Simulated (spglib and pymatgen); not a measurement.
Nb2PC: a form to analyse

```yaml
crystal:
  lattice:
    - [3.32032, 0.00000, 0.00000]
    - [-1.66016, 2.87548, 0.00000]
    - [0.00000, 0.00000, 11.58538]
  atoms:
    - { symbol: Nb, position: [0.33333, 0.66667, 0.40003] }
    - { symbol: Nb, position: [0.66667, 0.33333, 0.59997] }
    - { symbol: Nb, position: [0.66667, 0.33333, 0.90003] }
    - { symbol: Nb, position: [0.33333, 0.66667, 0.09997] }
    - { symbol: P, position: [0.66667, 0.33333, 0.25000] }
    - { symbol: P, position: [0.33333, 0.66667, 0.75000] }
    - { symbol: C, position: [0.00000, 0.00000, 0.50000] }
    - { symbol: C, position: [0.00000, 0.00000, 0.00000] }
```

Task: Give the reciprocal lattice vectors (with 2π) and the volume of the Brillouin zone.

Result: rows in 1/Å:
```
1.8923  1.0925  0.0000
0.0000  2.1851  0.0000
0.0000  0.0000  0.5423
```

Zone volume 2.243 Å⁻³.

Task: Reduce the Γ-centred 8×8×2 Monkhorst–Pack mesh by symmetry and time reversal: how many points are left?

Result: 20 of 128.

Coordinates from mp-9987 of the Materials Project (computed, not measured). Analysis: spglib and pymatgen, 0.01 Å.
